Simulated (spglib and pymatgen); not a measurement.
```cif
data_Cd2Mo2O12Te2
_chemical_formula_sum 'Cd2 Te2 Mo2 O12'
_space_group_name_H-M_alt 'P-421m'
_space_group_IT_number 113
_space_group_name_Hall 'P -4 2ab'
_cell_length_a 5.36157
_cell_length_b 5.36157
_cell_length_c 9.34556
_cell_angle_alpha 90.000
_cell_angle_beta 90.000
_cell_angle_gamma 90.000
loop_
_atom_site_label
_atom_site_type_symbol
_atom_site_symmetry_multiplicity
_atom_site_Wyckoff_symbol
_atom_site_fract_x
_atom_site_fract_y
_atom_site_fract_z
_atom_site_occupancy
Cd1 Cd 2 b 0.50000 0.50000 0.50000 1
Te1 Te 2 c 0.00000 0.50000 0.24449 1
Mo1 Mo 2 c 0.50000 0.00000 0.18636 1
O1 O 4 e 0.68206 0.18206 0.07290 1
O2 O 4 e 0.30803 0.19197 0.62228 1
O3 O 4 e 0.28120 0.21880 0.28542 1
```

What layers does a cut along (001) meet, and what is the surface unit cell?

Surface mesh 5.362 Å × 5.362 Å, angle 90.0°, area 28.75 Å². The stacking repeats (up to a lateral shift) every 9.346 Å. Layers (atoms within 0.1 Å grouped), per mesh:

| layer | height (Å) | atoms | gap to next (Å) |
|---|---|---|---|
| 1 | 0.00 | O2 | 1.06 |
| 2 | 1.06 | Mo | 0.54 |
| 3 | 1.60 | Te | 0.38 |
| 4 | 1.99 | O2 | 0.86 |
| 5 | 2.85 | O2 | 1.14 |
| 6 | 3.99 | Cd2 | 1.14 |
| 7 | 5.13 | O2 | 0.86 |
| 8 | 6.00 | O2 | 0.38 |
| 9 | 6.38 | Te | 0.54 |
| 10 | 6.92 | Mo | 1.06 |
| 11 | 7.98 | O2 | 1.36 |

The structure is the DFT-relaxed one (GGA, GGA+U or r2SCAN) of Materials Project entry mp-555560. (spglib and pymatgen; tolerance 0.01 Å.)
